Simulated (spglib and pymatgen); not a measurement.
This cell was written in a non-standard basis with a shifted origin.

```xyz
20
Lattice="0.0000 -5.4176 -4.9329 -4.6918 2.7088 2.4665 4.6918 2.7088 -4.9329" Properties=species:S:1:pos:R:3 pbc="T T T"
Al     0.9411     4.6139    -2.9434
Al    -2.2017     1.0108    -2.9434
Al    -3.7507     0.1165    -0.4769
B     -1.1184    -4.4068    -4.1766
B      0.3995     1.8871    -1.7102
B     -1.6704    -1.6980    -1.7102
B      0.3995     0.1345    -4.1766
Eu    -1.6704     3.7196    -0.4769
O      1.0986    -1.0765    -4.1766
O      1.1112     1.2893    -4.3697
O     -2.5167     1.0108     0.7563
O     -2.3674    -0.4908    -1.7102
O      4.2177    -2.8918    -9.3026
O     -0.4741    -3.2130    -3.9836
O      1.1112     0.7323    -1.5171
O      1.0986    -2.3195    -6.6431
O     -0.2764    -1.6980    -1.7102
O      2.3243    -0.1965    -6.6431
O     -0.9565     0.0955    -3.9836
O     -0.9565     1.9260    -1.9032
```

### Question
What is the symmetry of this crystal? Give space group, standard cell and sites.

### Answer
Trigonal, point group 32, Pearson symbol hR20; the primitive cell holds 20 atoms. Sites, in one of the equivalent choices of origin:

Space group R32, hexagonal axes (No. 155); a = 9.384 Å, b = 9.384 Å, c = 7.399 Å, α = 90.00°, β = 90.00°, γ = 120.00°

```
atom  site  symmetry       x       y       z
----  ----  --------  ------  ------  ------
Eu      3a        32  0.0000  0.0000  0.0000
Al      9d        .2  0.0000  0.4434  0.0000
B       3b        32  0.0000  0.0000  0.5000
B       9e        .2  0.4412  0.4412  0.5000
O       9e        .2  0.8514  0.8514  0.5000
O       9e        .2  0.5902  0.5902  0.5000
O      18f         1  0.1864  0.2207  0.1928
```

Structure: Materials Project mp-1019731, relaxed with DFT. Worked out with spglib and pymatgen to 0.01 Å.
